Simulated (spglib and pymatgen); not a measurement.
This cell was written in a non-standard basis with a shifted origin.

```cif
data_As2CaNi2
_chemical_formula_sum 'As2 Ca1 Ni2'
_space_group_name_H-M_alt 'P 1'
_space_group_IT_number 1
_cell_length_a 4.05689
_cell_length_b 15.19264
_cell_length_c 5.74117
_cell_angle_alpha 19.094
_cell_angle_beta 69.310
_cell_angle_gamma 82.327
loop_
_space_group_symop_operation_xyz
  'x, y, z'
loop_
_atom_site_label
_atom_site_type_symbol
_atom_site_fract_x
_atom_site_fract_y
_atom_site_fract_z
_atom_site_occupancy
As1 As 0.03793 0.81465 0.05932 1
As2 As 0.03793 0.55025 0.32372 1
Ca1 Ca 0.03793 0.18245 0.69152 1
Ni1 Ni 0.53793 0.43245 0.44152 1
Ni2 Ni 0.53793 0.93245 0.94152 1
```

Problem. Reduce this cell to its standard setting and name the space group.

Solution. Tetragonal, point group 4/mmm, Pearson symbol tI10; the primitive cell holds 5 atoms. Sites, in one of the equivalent choices of origin:

Space group I4/mmm (No. 139); a = b = 4.0569 Å, c = 9.9462 Å, α = β = γ = 90.00°

```csv
atom,site,symmetry,x,y,z
Ca,2a,4/mmm,0.0000,0.0000,0.0000
Ni,4d,-4m2,0.0000,0.5000,0.2500
As,4e,4mm,0.0000,0.0000,0.3678
```

The structure is the DFT-relaxed one (GGA, GGA+U or r2SCAN) of Materials Project entry mp-4744. By spglib and pymatgen, symprec 0.01 Å.
